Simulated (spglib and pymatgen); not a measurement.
**Nb₈Si₂Sb₄Pd: one structure**

A powder of Nb$_{8}$Si$_{2}$Sb$_{4}$Pd is tetragonal.

Simulated powder pattern, Cu Kα1, λ = 1.54056 Å (kinematic, ideal powder, no thermal factors, no anomalous dispersion; the 18 strongest lines at most, above 1 %, up to 2θ = 90°):

| 2θ (°) | I/Imax (%) |
|---|---|
| 25.93 | 20 |
| 35.53 | 72 |
| 35.81 | 32 |
| 36.14 | 16 |
| 38.16 | 27 |
| 39.55 | 100 |
| 39.80 | 17 |
| 43.49 | 15 |
| 50.00 | 16 |
| 50.21 | 12 |
| 62.25 | 17 |
| 64.17 | 13 |
| 66.86 | 18 |
| 67.66 | 6.7 |
| 73.94 | 14 |
| 75.05 | 8.2 |
| 75.21 | 11 |
| 78.98 | 11 |

Assign Miller indices and find the cell.

Centring I, a = b = 10.5369 Å, c = 5.0112 Å, α = β = γ = 90.00°. Lines: 25.93° (211), 35.53° (321), 35.81° (002), 36.14° (330), 38.16° (420), 39.55° (411), 39.80° (202), 43.49° (222), 50.00° (521), 50.21° (402), 62.25° (710)+(550), 64.17° (323), 66.86° (413), 67.66° (730), 73.94° (712)+(552), 75.05° (811)+(741), 75.21° (642), 78.98° (732). The structure behind the pattern has space group I-42m (No. 121); the lines alone need not fix it.

The structure is the DFT-relaxed one (GGA, GGA+U or r2SCAN) of Materials Project entry mp-1220464. By spglib and pymatgen, symprec 0.01 Å.
